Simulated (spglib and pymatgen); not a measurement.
```cif
data_Br24Cs8In4Sc4
_chemical_formula_sum 'Cs8 Sc4 In4 Br24'
_space_group_name_H-M_alt 'Fm-3m'
_space_group_IT_number 225
_space_group_name_Hall '-F 4 2 3'
_cell_length_a 11.68504
_cell_length_b 11.68504
_cell_length_c 11.68504
_cell_angle_alpha 90.000
_cell_angle_beta 90.000
_cell_angle_gamma 90.000
loop_
_atom_site_label
_atom_site_type_symbol
_atom_site_symmetry_multiplicity
_atom_site_Wyckoff_symbol
_atom_site_fract_x
_atom_site_fract_y
_atom_site_fract_z
_atom_site_occupancy
Cs1 Cs 8 c 0.25000 0.25000 0.25000 1
Sc1 Sc 4 a 0.00000 0.00000 0.00000 1
In1 In 4 b 0.50000 0.50000 0.50000 1
Br1 Br 24 e 0.00000 0.00000 0.22876 1
```

**Question.** Do the factor-group analysis of the Γ-point phonons.

**Answer.** Point group m-3m, 10 atoms in the primitive cell, 30 modes. Γ = A1g + Eg + T1g + 2T2g + 5T1u + T2u. Acoustic: T1u. IR active: 4T1u. Raman active: A1g + Eg + 2T2g. Silent: T1g + T2u. (Labels as in phonopy's character tables, standard setting.)

Coordinates from mp-1113520 of the Materials Project (computed, not measured). (spglib and pymatgen; tolerance 0.01 Å.)
